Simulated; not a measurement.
## GdCd: electronic free energy of the static lattice less the lowest against volume, fitted and tested on a withheld row

System: GdCd, 1 Gd and 1 Cd in the cell, space group Pm-3m. From the study “GdCd: exchange against strain, a fit and a prediction”.

Method: PBEsol with U = 6 eV on Gd f; plane-wave spin-polarised DFT, collinear, default PAW files, exchange couplings from one run's states. Settings shared by all rows: cutoff 420 eV, 10×10×10 k-mesh, Fermi-Dirac occupations, smearing width 0.1 eV, search for lower states off, 12×12×12 mesh for the sums, bands up to c57, starting moments 7.3 0 μB. The run is spin-polarised, with a total moment of 7.75 μB a cell. The program's warnings: filled band counts differ across k points and stability check not made.

Each row is one run; the cell is scaled evenly and the fractional positions agree within 0.0002.

Results; the value marked ? is withheld (times on 2 threads of Arm Neoverse V2, shared host):

| volume (Å³/atom) | electronic free energy of the static lattice less the lowest (meV/atom) | time |
| --- | --- | --- |
| 23.507 | 37.6 | 4.6 min |
| 25.007 | 2.5 | 4.6 min |
| 25.781 | 0.0 | 5 min |
| 26.57 | 6.2 | 4.9 min |
| 27.375 | ? | 5.3 min |
| 28.196 | 41.4 | 5.7 min |
| 29.888 | 102.2 | 5.9 min |

Choose a law, fit it, and give the withheld electronic free energy of the static lattice less the lowest (volume = 27.375 Å³/atom).

**Law.** Energy against volume follows the Birch–Murnaghan form, which is a polynomial in the Eulerian strain: third order, a cubic in t = (V/26.57)^(−2/3) − 1. In symbols, E = c0 + c1 t + c2 t² + c3 t³, with electronic free energy of the static lattice less the lowest in meV/atom.

**Fit.** Least squares on 6 rows gives c0 = 6.196, c1 = -513.681, c2 = 10205.7 and c3 = 1992.72.

| volume (Å³/atom) | t | computed | fit | computed − fit |
| --- | --- | --- | --- | --- |
| 23.507 | 0.085083 | 37.6 | 37.60 | 0.00 |
| 25.007 | 0.041246 | 2.5 | 2.51 | -0.01 |
| 25.781 | 0.0203 | 0.0 | -0.01 | 0.01 |
| 26.57 | 0 | 6.2 | 6.20 | 0.00 |
| 28.196 | -0.038824 | 41.4 | 41.41 | -0.01 |
| 29.888 | -0.075451 | 102.2 | 102.20 | 0.00 |

The slope vanishes at t = 0.02498, so the minimum lies at V = 26.57 × (1 + t)^(−3/2) = 25.6 Å³/atom. There B = V d²E/dV² = (4/9)(1 + t)² (d²E/dt²) / V = 60.5 GPa.

**Prediction.** At volume = 27.375 Å³/atom, t = -0.019702, so the law predicts 20.26 meV/atom. The computed value is 20.2 meV/atom, within one unit of its last digit of the prediction. The row lies between fitted rows, so this is an interpolation. The miss is of the size of the rounding of the printed values.

[Hosts, paths, dates, database ids (printed as entryN), source tags and the programs' standing remarks are cut or masked in the printed files.]

[Where a cell is said to come from a database of computed structures, the database is the Materials Project.]
